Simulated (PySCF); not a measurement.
Stepwise substitution at one centre (Al H-SiH3). Isolated molecules, 0 K electronic values unless said otherwise. Strings in code marks are SMILES.

These are PBE-D3(BJ)/def2-TZVP // B3LYP-D3(BJ)/def2-TZVP run with PySCF values and carry that method's errors. 

```
species                                                 S1 oscillator strength  HOMO–LUMO gap (eV)
------------------------------------------------------  ----------------------  ------------------
0 of 3 H replaced by SiH3 (`[AlH3]`)                                         –                4.78
1 of 3 H replaced by SiH3 (`[AlH2][SiH3]`)                               0.005                3.67
2 of 3 H replaced by SiH3                                                0.000                3.13
3 of 3 H replaced by SiH3 (`[SiH3][Al]([SiH3])[SiH3]`)                   0.000                 [?]
```

**Question.** Fill in the missing entries.

**Answer.** 
- 3 of 3 H replaced by SiH3 (`[SiH3][Al]([SiH3])[SiH3]`), HOMO–LUMO gap (eV): 2.95
